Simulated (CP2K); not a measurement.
Worked example: self-consistent single point of CdS (R3m, 2 atoms in the cell) in CP2K.

Level of theory: PBE, GPW, DZVP-MOLOPT-SR-GTH basis, GTH-PBE potentials (GTH_POTENTIALS) (CP2K).

The change in words: lattice scaled by 0.98; KPOINTS/SCHEME: MONKHORST-PACK 4 4 4 → MONKHORST-PACK 12 12 12. Reference geometry:
```
CdS
1.0
    4.09478     0.00000     0.00000
    2.04739     3.54619     0.00000
    2.04739     1.18206     3.34338
Cd S
1 1
Direct
  0.00498   0.00498   0.00498
  0.25000   0.25000   0.25000
```

Reference input (self-consistent single point, DFT PBE, GPW, DZVP-MOLOPT-SR-GTH basis, GTH-PBE potentials (GTH_POTENTIALS)): CUTOFF = 500 Ry; REL_CUTOFF = 40 Ry; SMEAR/METHOD = FERMI_DIRAC; ELECTRONIC_TEMPERATURE = 232.09 K; KPOINTS/SCHEME = MONKHORST-PACK 4 4 4; GAMMA_CENTERED = T; XC_FUNCTIONAL = PBE; Cd/BASIS_SET = DZVP-MOLOPT-SR-GTH; Cd/POTENTIAL = GTH-PBE-q12; S/BASIS_SET = DZVP-MOLOPT-SR-GTH; S/POTENTIAL = GTH-PBE-q6; METHOD = GPW. This run's input differs from it in these lines:

```diff
@@ -40,3 +40,3 @@
     &KPOINTS
-      SCHEME MONKHORST-PACK 4 4 4
+      SCHEME MONKHORST-PACK 12 12 12
       GAMMA_CENTERED T
@@ -64,5 +64,5 @@
     &CELL
-      A 4.09478500 0.00000000 0.00000000
-      B 2.04739200 3.54618800 0.00000000
-      C 2.04739200 1.18206300 3.34337800
+      A 4.01288900 0.00000000 0.00000000
+      B 2.00644400 3.47526400 0.00000000
+      C 2.00644400 1.15842100 3.27651000
       PERIODIC XYZ
@@ -70,4 +70,4 @@
     &COORD
-      Cd       0.04082500     0.02357033     0.01666674
-      S        2.04739225     1.18206275     0.83584450
+      Cd       0.04000850     0.02309892     0.01633340
+      S        2.00644425     1.15842125     0.81912750
     &END COORD
```

The program printed (abridged):

```
 SCF WAVEFUNCTION OPTIMIZATION

  Step     Update method      Time    Convergence         Total energy    Change
     1 NoMix/Diag. 0.20E+00      -     1.70120744       -56.4178522718 -5.64E+01
     2 Broy./Diag. 0.20E+00      -     0.02858290       -56.1651342484  2.53E-01
     3 Broy./Diag. 0.20E+00      -     0.14792601       -56.2223768700 -5.72E-02
     4 Broy./Diag. 0.20E+00      -     0.00703191       -56.3295742851 -1.07E-01
     5 Broy./Diag. 0.20E+00      -     0.00539123       -56.3342781322 -4.70E-03
     6 Broy./Diag. 0.20E+00      -     0.00091617       -56.3264608265  7.82E-03
   [... 9 lines left out ...]
    16 Broy./Diag. 0.20E+00      -     0.00000088       -56.3162108486  1.96E-06
    17 Broy./Diag. 0.20E+00      -     0.00000019       -56.3162096066  1.24E-06
    18 Broy./Diag. 0.20E+00      -     0.00000019       -56.3162088724  7.34E-07
    19 Broy./Diag. 0.20E+00      -     0.00000003       -56.3162082962  5.76E-07
  *** SCF run converged in    19 steps ***

  Overlap energy of the core charge distribution:               0.00000000141590
  Self energy of the core charge distribution:                -98.03709906323351
  Core Hamiltonian energy:                                     29.68661331364358
  Hartree energy:                                              20.98625321239989
  Exchange-correlation energy:                                 -8.95197576043405
  Electronic entropic energy:                                  -0.00000000000000
  Fermi energy:                                                 0.17573280022380

  Total energy:                                               -56.31620829620820
  Total energy (extrapolated to T->0):                        -56.31620829620820

   [... lines left out ...]

 STRESS| Analytical stress tensor [bar]
 STRESS|                        x                   y                   z
 STRESS|      x        1.21535411663E+05   1.36684386884E+04   9.66503275983E+03
 STRESS|      y        1.36684386884E+04   1.05750559890E+05   5.57939695823E+03
 STRESS|      z        9.66503275983E+03   5.57939695823E+03   1.01805738430E+05
 STRESS| 1/3 Trace                                             1.09697236661E+05
```

The run converged in 19 iterations. Against the reference run the free energy rises by 55.3 meV/atom, the pressure goes from 5.93 to 10.97 GPa, the largest force goes from 0.331 to 0.394 eV/Å and the gap on the mesh goes from 1.146 to 1.293 eV.

The starting cell has typed, rounded lattice constants, without a prior relaxation at this level. Its lattice was rescaled by up to half a per cent. One atom was moved a little off its site on purpose. For this run, on top of that: lattice scaled by 0.98. Values carry the incompleteness of an atom-centred basis. With a pressure of about 11 GPa the cell is away from its equilibrium volume at this level.

Cost on one core of a shared machine: roughly 2 min.
